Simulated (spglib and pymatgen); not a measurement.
**La2MgAl3 structure problem**

Given:

```
CELL_PARAMETERS angstrom
      2.94010     1.69747     4.69797
     -2.94010     1.69747     4.69797
      0.00000    -3.39494     4.69797
ATOMIC_POSITIONS crystal
  La 0.61887 0.61887 0.61887
  La 0.38113 0.38113 0.38113
  Mg 0.00000 0.00000 0.00000
  Al 0.00000 0.50000 0.00000
  Al 0.00000 0.00000 0.50000
  Al 0.50000 0.00000 0.00000
```

Task: Find the space group, the conventional cell and the occupied Wyckoff positions.

Result: Trigonal, point group -3m, Pearson symbol hR6; the primitive cell holds 6 atoms. Sites, in one of the equivalent choices of origin:

Space group R-3m, hexagonal axes (No. 166); a = 5.8802 Å, b = 5.8802 Å, c = 14.0939 Å, α = 90.00°, β = 90.00°, γ = 120.00°

| atom | site | symmetry | x | y | z |
|---|---|---|---|---|---|
| La | 6c | 3m | 0.0000 | 0.0000 | 0.3811 |
| Mg | 3a | -3m | 0.0000 | 0.0000 | 0.0000 |
| Al | 9d | .2/m | 0.5000 | 0.5000 | 0.5000 |

The structure is the DFT-relaxed one (GGA, GGA+U or r2SCAN) of Materials Project entry mp-1223215. (spglib and pymatgen; tolerance 0.01 Å.)
